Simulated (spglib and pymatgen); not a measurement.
**La(AsRu)$_{2}$ in I4/mmm**

Space group I4/mmm (No. 139); a = b = 4.181 Å, c = 10.928 Å, α = β = γ = 90.00°

| atom | site | symmetry | x | y | z |
|---|---|---|---|---|---|
| La | 2a | 4/mmm | 0.0000 | 0.0000 | 0.0000 |
| As | 4e | 4mm | 0.0000 | 0.0000 | 0.3623 |
| Ru | 4d | -4m2 | 0.0000 | 0.5000 | 0.2500 |

List all atoms of the conventional cell.

10 atoms, in fractional coordinates:

| atom | x | y | z |
|---|---|---|---|
| La | 0.0000 | 0.0000 | 0.0000 |
| La | 0.5000 | 0.5000 | 0.5000 |
| As | 0.0000 | 0.0000 | 0.3623 |
| As | 0.0000 | 0.0000 | 0.6377 |
| As | 0.5000 | 0.5000 | 0.1377 |
| As | 0.5000 | 0.5000 | 0.8623 |
| Ru | 0.0000 | 0.5000 | 0.2500 |
| Ru | 0.0000 | 0.5000 | 0.7500 |
| Ru | 0.5000 | 0.0000 | 0.2500 |
| Ru | 0.5000 | 0.0000 | 0.7500 |

The structure is the DFT-relaxed one (GGA, GGA+U or r2SCAN) of Materials Project entry mp-569188. (spglib and pymatgen; tolerance 0.01 Å.)
